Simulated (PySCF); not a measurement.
Delta-SCF ions had no search for a lower state. Excitations are Tamm–Dancoff values on a coarser integration grid. The basis has no diffuse functions, so Rydberg states are missing or too high.

Cartesian coordinates (Å):
SMILES: CO[SiH]([SiH3])[SiH3]
```xyz
15

C      2.3364    -0.1786     0.4131
O      1.2258    -0.6244    -0.3461
Si    -0.1044     0.3349    -0.5767
Si    -1.6011    -0.8767    -1.8828
Si    -1.1079     0.9477     1.4446
H      3.0962    -0.9615     0.3977
H      2.0529     0.0164     1.4541
H      2.7638     0.7373    -0.0114
H      0.2880     1.5951    -1.2762
H     -2.7975    -0.0335    -2.1418
H     -0.9984    -1.2682    -3.1815
H     -2.0325    -2.0996    -1.1598
H     -0.1809     1.7117     2.3207
H     -1.5671    -0.2545     2.1872
H     -2.2873     1.8043     1.1529
```
Charge 0, spin multiplicity 1.

Estimate the vertical ionisation energy (Delta-SCF), LUMO, S1–T1 gap (TDA), T1 excitation (TDA), total energy, S1 oscillator strength, S1 excitation (TDA) and HOMO–LUMO gap that PBE-D3(BJ)/def2-TZVP // ωB97X-D3(BJ)/def2-TZVP run with PySCF returns for this input.


| Item | Value |
|---|---|
| vertical ionisation energy (Delta-SCF) | 8.92 eV |
| LUMO | -1.48 eV |
| S1–T1 gap (TDA) | 0.51 eV |
| T1 excitation (TDA) | 4.54 eV |
| total energy | -987.3195 Ha |
| S1 oscillator strength | 0.013 |
| S1 excitation (TDA) | 5.05 eV |
| HOMO–LUMO gap | 4.83 eV |
